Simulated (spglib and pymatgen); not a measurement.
## Cu₂HgGeS₄ in Pmn2₁

Space group Pmn2₁ (No. 31); a = 7.6781 Å, b = 6.5215 Å, c = 6.3082 Å, α = β = γ = 90.00°

| atom | site | symmetry | x | y | z |
|---|---|---|---|---|---|
| Cu | 4b | 1 | 0.2496 | 0.1667 | 0.0234 |
| Ge | 2a | m.. | 0.0000 | 0.6757 | 0.0181 |
| Hg | 2a | m.. | 0.0000 | 0.3488 | 0.5274 |
| S | 4b | 1 | 0.2693 | 0.1568 | 0.3833 |
| S | 2a | m.. | 0.0000 | 0.3402 | 0.9291 |
| S | 2a | m.. | 0.0000 | 0.7108 | 0.3739 |

Problem. Generate every atomic position in the conventional cell.

Solution. 16 atoms, in fractional coordinates:

```
atom       x       y       z
----  ------  ------  ------
Cu    0.2496  0.1667  0.0234
Cu    0.2504  0.8333  0.5234
Cu    0.7496  0.8333  0.5234
Cu    0.7504  0.1667  0.0234
Ge    0.0000  0.6757  0.0181
Ge    0.5000  0.3243  0.5181
Hg    0.0000  0.3488  0.5274
Hg    0.5000  0.6512  0.0274
S     0.2307  0.8432  0.8833
S     0.2693  0.1568  0.3833
S     0.7307  0.1568  0.3833
S     0.7693  0.8432  0.8833
S     0.0000  0.3402  0.9291
S     0.5000  0.6598  0.4291
S     0.0000  0.7108  0.3739
S     0.5000  0.2892  0.8739
```

Structure: Materials Project mp-557574, relaxed with DFT. By spglib and pymatgen, symprec 0.01 Å.
